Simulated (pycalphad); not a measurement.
## Freezing of Y-Cu alloys with rising Cu

Computed with pycalphad from the COST 507 light-alloy database (1999), at 1 atm. The data set is of 1999 and partly superseded. Phase fractions are per mole of atoms.

Scheil-Gulliver runs (no diffusion in the solid, steps of 4 K) beside full equilibrium.

```csv
alloy,liquidus (K),"Scheil, half solid (K)","Scheil, 80 % solid (K)","Scheil, invariant end (K)",liquid left at that end,equilibrium solidus (K)
Y-4.289Cu (wt.%),1709,1654,1340,1070,0.17,1070
Y-6.489Cu (wt.%),1681,1592,at the invariant end,1070,0.25,1070
Y-13.32Cu (wt.%),1592,1070,at the invariant end,1070,0.50,1070
Y-18.09Cu (wt.%),[?],[?],at the invariant end,1070,[?],1070
```

Task: Complete the blanks.

Result: 
- Y-18.09Cu (wt.%), liquidus (K): 1497
- Y-18.09Cu (wt.%), Scheil, half solid (K): at the invariant end
- Y-18.09Cu (wt.%), liquid left at that end: 0.67
